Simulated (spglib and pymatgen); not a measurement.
Space group Cmce (No. 64); a = 10.8024 Å, b = 5.5975 Å, c = 5.5999 Å, α = β = γ = 90.00°

| atom | site | symmetry | x | y | z |
|---|---|---|---|---|---|
| Co | 8d | 2.. | 0.3831 | 0.0000 | 0.0000 |
| Ge | 8f | m.. | 0.0000 | 0.1589 | 0.1589 |
| Ge | 8e | .2. | 0.2500 | 0.2483 | 0.2500 |

All Ge atoms are moved by 0.15 Å along [001], the rest is kept.

**Question.** Give the symmetry of the changed crystal and its independent sites.

**Answer.** Orthorhombic, point group mm2 (order 4, from 8), Pearson symbol oS24. (No energy is implied.) Sites in one of the equivalent settings:

Space group Cmc2₁ (No. 36); a = 10.8023 Å, b = 5.5975 Å, c = 5.5999 Å, α = β = γ = 90.00°

| atom | site | symmetry | x | y | z |
|---|---|---|---|---|---|
| Co | 8b | 1 | 0.3831 | 0.2500 | 0.0000 |
| Ge | 4a | m.. | 0.0000 | 0.4089 | 0.1857 |
| Ge | 4a | m.. | 0.0000 | 0.0911 | 0.8678 |
| Ge | 8b | 1 | 0.2500 | 0.4983 | 0.2768 |

Structure: Materials Project mp-30045, relaxed with DFT. Worked out with spglib and pymatgen to 0.01 Å.
